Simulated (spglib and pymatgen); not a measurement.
Film: Na3BrO, Pm-3m (No. 221), a = b = c = 4.5331 Å, α = β = γ = 90.00°.

Substrate: TiO2, P4₂/mnm (No. 136), a = b = 4.5998 Å, c = 2.9592 Å, α = β = γ = 90.00°; face (110).

Task: How well do low-index faces of Na3BrO match TiO2 (110)? Give a small common cell within about 3 % in length and 1 % in angle.

Result: Several could match; the one computed here: lattice matching after Zur and McGill, cells up to 250 Å², about 3 % in length and 1 % in angle, strain as put on the film; geometry alone, chemistry at the interface ignored.

| film face | film meshes | substrate meshes | area (Å²) | side 1 (Å) | side 2 (Å) | angle (°) | strain 1 (%) | strain 2 (%) |
|---|---|---|---|---|---|---|---|---|
| (001) | 10 | 11 | 211.8 | 6.51 | 32.55 | 90.0 | +1.5 | +1.6 |
| (110) | 2 | 3 | 57.8 | 6.51 | 8.88 | 90.0 | +1.5 | -2.1 |
| (111) | 6 | 11 | 211.8 | 6.51 | 32.55 | 90.0 | +1.5 | -2.3 |
| (211) | 3 | 8 | 154.0 | 6.51 | 23.67 | 90.0 | +1.5 | +0.5 |

TiO2: Coordinates from mp-2657 of the Materials Project (computed, not measured).

Coordinates from mp-985586 of the Materials Project (computed, not measured). Analysis: spglib and pymatgen, 0.01 Å.
